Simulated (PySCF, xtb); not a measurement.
CCl₂F₂, SMILES FC(F)(Cl)Cl (connectivity only; charge and spin as stated), charge +1, multiplicity 2.

Harmonic wavenumbers (cm⁻¹) from GFN2-xTB run with xtb at its own minimum, in rising order: 207, 245, 328, 341, 393, 559, 592, 1116, 1256.

Question: What does PBE-D3(BJ)/def2-SVP (PySCF) give at its own minimum? (Estimate from the structure and the level; the computed values follow.)

Answer: 234, 263, 334, 395, 424, 640, 659, 1179, 1373. Paired by order, the mean absolute difference is 52 cm⁻¹ and the zero-point energies are 7.2 and 7.9 kcal/mol.
